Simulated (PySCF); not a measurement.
The multiplicity is imposed and other spin states were not computed.

Cartesian coordinates (Å):
```xyz
5

Zn     0.0200    -0.0233    -0.0096
N     -0.6262    -0.9198     1.4435
H     -1.6508    -0.8635     1.5114
H     -0.2735    -0.5321     2.3283
F      0.7153     0.6592    -1.4577
```
Charge 0, multiplicity 1.

Question: What is the computed total energy, charge on the central atom (meta-Löwdin), charge on the central atom (Mulliken), dipole moment, LUMO, HOMO–LUMO gap and HOMO (PySCF with TPSSh-D3(BJ)/def2-TZVP // TPSS-D3(BJ)/def2-SVP)?

Answer: 
| Property | Result |
|---|---|
| total energy | -1935.2917 Ha |
| charge on the central atom (meta-Löwdin) | 1.25 e |
| charge on the central atom (Mulliken) | 0.64 e |
| dipole moment | 2.67 D |
| LUMO | -1.41 eV |
| HOMO–LUMO gap | 5.40 eV |
| HOMO | -6.81 eV |
